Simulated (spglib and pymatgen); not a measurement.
## Cs2LiDyCl6: a form to analyse

Input:

```xyz
10
Lattice="0.0000 5.3106 5.3106 5.3106 0.0000 5.3106 5.3106 5.3106 0.0000" Properties=species:S:1:pos:R:3 pbc="T T T"
Cs     7.9658     7.9658     7.9658
Cs     2.6553     2.6553     2.6553
Li     5.3106     5.3106     5.3106
Dy     0.0000     0.0000     0.0000
Cl     2.6482     5.3106     5.3106
Cl     7.9729     5.3106     5.3106
Cl     5.3106     2.6482     5.3106
Cl     5.3106     7.9729     5.3106
Cl     5.3106     5.3106     2.6482
Cl     5.3106     5.3106     7.9729
```

Find the space group, the conventional cell and the occupied Wyckoff positions.

Cubic, point group m-3m, Pearson symbol cF40; the primitive cell holds 10 atoms. Sites, in one of the equivalent choices of origin:

Space group Fm-3m (No. 225); a = b = c = 10.6211 Å, α = β = γ = 90.00°

```json
[
 {"atom": "Cs", "site": "8c", "symmetry": "-43m", "x": "0.2500", "y": "0.2500", "z": "0.2500"},
 {"atom": "Li", "site": "4b", "symmetry": "m-3m", "x": "0.5000", "y": "0.5000", "z": "0.5000"},
 {"atom": "Dy", "site": "4a", "symmetry": "m-3m", "x": "0.0000", "y": "0.0000", "z": "0.0000"},
 {"atom": "Cl", "site": "24e", "symmetry": "4m.m", "x": "0.0000", "y": "0.0000", "z": "0.2493"}
]
```

Coordinates from mp-1113018 of the Materials Project (computed, not measured). Analysis: spglib and pymatgen, 0.01 Å.
